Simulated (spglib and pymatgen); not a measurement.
Simulated powder pattern, Fe Kα, λ = 1.93735 Å (kinematic, ideal powder, no thermal factors, no anomalous dispersion; the 14 strongest lines at most, above 1 %, up to 2θ = 90°):

| 2θ (°) | I/Imax (%) |
|---|---|
| 32.21 | 16 |
| 35.74 | 16 |
| 39.36 | 80 |
| 40.06 | 100 |
| 40.72 | 69 |
| 52.28 | 16 |
| 58.45 | 24 |
| 62.27 | 22 |
| 63.23 | 13 |
| 67.40 | 11 |
| 73.67 | 10 |
| 77.98 | 9.6 |
| 81.82 | 20 |
| 82.67 | 11 |

To which candidate does the pattern belong?
(A) La5Pb3Cl, P6₃/mcm (No. 193), a = b = 9.7174 Å, c = 7.0264 Å, α = β = 90.00°, γ = 120.00°
(B) LaCu5Sn, Pnma (No. 62), a = 8.3509 Å, b = 5.0609 Å, c = 10.6466 Å, α = β = γ = 90.00°
(C) La5Sn3Cl, P6₃/mcm (No. 193), a = b = 9.6447 Å, c = 6.9835 Å, α = β = 90.00°, γ = 120.00°
(D) La5Sn3C, P6₃/mcm (No. 193), a = b = 9.5586 Å, c = 6.8782 Å, α = β = 90.00°, γ = 120.00°

C, La5Sn3Cl, P6₃/mcm (No. 193), a = b = 9.6447 Å, c = 6.9835 Å, α = β = 90.00°, γ = 120.00°

Other candidates: La5Pb3Cl, DFT-relaxed, Materials Project mp-1211404; LaCu5Sn, DFT-relaxed, Materials Project mp-1211431; La5Sn3C, DFT-relaxed, Materials Project mp-1189433.

Structure: Materials Project mp-30210, relaxed with DFT. By spglib and pymatgen, symprec 0.01 Å.
